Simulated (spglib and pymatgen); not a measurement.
```cif
data_Cu30Sn24
_chemical_formula_sum 'Cu30 Sn24'
_space_group_name_H-M_alt 'C2'
_space_group_IT_number 5
_space_group_name_Hall 'C 2y'
_cell_length_a 12.70640
_cell_length_b 7.31777
_cell_length_c 10.13206
_cell_angle_alpha 90.000
_cell_angle_beta 90.656
_cell_angle_gamma 90.000
loop_
_atom_site_label
_atom_site_type_symbol
_atom_site_symmetry_multiplicity
_atom_site_Wyckoff_symbol
_atom_site_fract_x
_atom_site_fract_y
_atom_site_fract_z
_atom_site_occupancy
Cu1 Cu 2 a 0.00000 0.67930 0.00000 1
Cu2 Cu 4 c 0.00770 0.01520 0.62290 1
Cu3 Cu 4 c 0.49280 0.49810 0.12630 1
Cu4 Cu 4 c 0.32980 0.35610 0.25070 1
Cu5 Cu 4 c 0.32590 0.01240 0.62300 1
Cu6 Cu 4 c 0.16570 0.51870 0.12580 1
Cu7 Cu 4 c 0.33950 0.04090 0.12640 1
Cu8 Cu 4 c 0.33200 0.03450 0.37720 1
Sn1 Sn 2 a 0.00000 0.32300 0.00000 1
Sn2 Sn 2 b 0.50000 0.85000 0.50000 1
Sn3 Sn 4 c 0.16430 0.21290 0.75160 1
Sn4 Sn 4 c 0.17870 0.86440 0.01930 1
Sn5 Sn 4 c 0.33160 0.35580 0.51990 1
Sn6 Sn 4 c 0.00910 0.67090 0.26920 1
Sn7 Sn 4 c 0.15100 0.17780 0.24900 1
```

Question: Which lines does a powder of this crystal give with neutron radiation (λ = 1.5401 Å)?

Answer: Simulated powder pattern, neutron, λ = 1.5401 Å (kinematic, ideal powder, no thermal factors, coherent scattering alone; the 30 strongest lines at most, above 1 %, up to 2θ = 90°):

```tsv
2θ (°)	I/Imax (%)	hkl
13.95	4.5	(110)
16.52	4.5	(111)
24.25	17	(310)
24.30	8.4	(020)
29.91	12	(-3 1 2)
30.09	9.9	(022)
30.20	9.9	(312)
39.03	7.5	(223)
39.11	4.8	(403)
42.65	51	(600)
42.73	100	(330)
43.16	57	(-3 1 4)
43.40	55	(024)
43.59	54	(314)
62.15	30	(-6 2 4)
62.56	28	(044)
62.81	28	(624)
70.39	5.7	(-1 5 3)
70.59	8.8	(733)+(823)
74.90	19	(008)
78.14	56	(930)+(-9 1 4)
78.30	16	(060)
78.38	20	(-6 4 4)
78.59	18	(-3 5 4)+(246)
78.88	18	(354)
78.97	18	(644)+(061)
79.03	19	(914)
81.05	5.5	(553)+(932)
89.64	16	(-6 0 8)
89.99	30	(-3 3 8)
```

The structure is the DFT-relaxed one (GGA, GGA+U or r2SCAN) of Materials Project entry mp-568524. By spglib and pymatgen, symprec 0.01 Å.
